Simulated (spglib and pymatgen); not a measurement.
## Tl2TeO6: a form to analyse

A powder of Tl₂TeO₆ is trigonal.

Simulated powder pattern, Mo Kα, λ = 0.71073 Å (kinematic, ideal powder, no thermal factors, no anomalous dispersion; the 18 strongest lines at most, above 1 %, up to 2θ = 45°):

| 2θ (°) | I/Imax (%) |
|---|---|
| 12.07 | 100 |
| 13.13 | 33 |
| 13.65 | 16 |
| 15.48 | 39 |
| 15.90 | 12 |
| 16.28 | 14 |
| 19.68 | 17 |
| 21.30 | 13 |
| 22.54 | 42 |
| 24.03 | 24 |
| 25.14 | 11 |
| 26.14 | 13 |
| 27.23 | 10 |
| 27.49 | 7.8 |
| 33.40 | 7.7 |
| 33.58 | 8.4 |
| 36.55 | 7.6 |
| 37.59 | 8.1 |

Question: Assign Miller indices and find the cell.

Answer: Centring P, a = b = 9.1376 Å, c = 5.0199 Å, α = β = 90.00°, γ = 120.00°. Lines: 12.07° (1 1 -2 1), 13.13° (0 2 -2 1)+(2 0 -2 1), 13.65° (2 1 -3 0), 15.48° (3 0 -3 0), 15.90° (2 1 -3 1)+(1 2 -3 1), 16.28° (0002), 19.68° (2 2 -4 1), 21.30° (1 2 -3 2)+(2 1 -3 2), 22.54° (0 3 -3 2)+(3 0 -3 2), 24.03° (3 2 -5 1)+(2 3 -5 1), 25.14° (1 4 -5 1)+(4 1 -5 1), 26.14° (1 1 -2 3), 27.23° (0 5 -5 1)+(5 0 -5 1), 27.49° (4 2 -6 0), 33.40° (5 1 -6 2)+(1 5 -6 2), 33.58° (3 2 -5 3)+(2 3 -5 3), 36.55° (3 0 -3 4)+(0 3 -3 4), 37.59° (3 5 -8 1)+(5 3 -8 1). The structure behind the pattern has space group P321 (No. 150); the lines alone need not fix it.

Structure: Materials Project mp-18191, relaxed with DFT. By spglib and pymatgen, symprec 0.01 Å.
